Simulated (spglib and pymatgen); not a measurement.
Space group Fd-3m, origin choice 1 (No. 227); a = b = c = 10.0017 Å, α = β = γ = 90.00°

```json
[
 {"atom": "Dy", "site": "16d", "symmetry": ".-3m", "x": "0.6250", "y": "0.6250", "z": "0.6250"},
 {"atom": "V", "site": "16c", "symmetry": ".-3m", "x": "0.1250", "y": "0.1250", "z": "0.1250"},
 {"atom": "O", "site": "48f", "symmetry": "2.mm", "x": "0.0000", "y": "0.0000", "z": "0.2052"},
 {"atom": "O", "site": "8b", "symmetry": "-43m", "x": "0.5000", "y": "0.5000", "z": "0.5000"}
]
```

**Question.** How many optical modes are there at Γ, of which symmetry, and which show in IR and Raman spectra?

**Answer.** Point group m-3m, 22 atoms in the primitive cell, 66 modes. Γ = A1g + Eg + 2T1g + 4T2g + 3A2u + 3Eu + 8T1u + 4T2u. Acoustic: T1u. IR active: 7T1u. Raman active: A1g + Eg + 4T2g. Silent: 2T1g + 3A2u + 3Eu + 4T2u. (Labels as in phonopy's character tables, standard setting.)

Coordinates from mp-642823 of the Materials Project (computed, not measured). (spglib and pymatgen; tolerance 0.01 Å.)
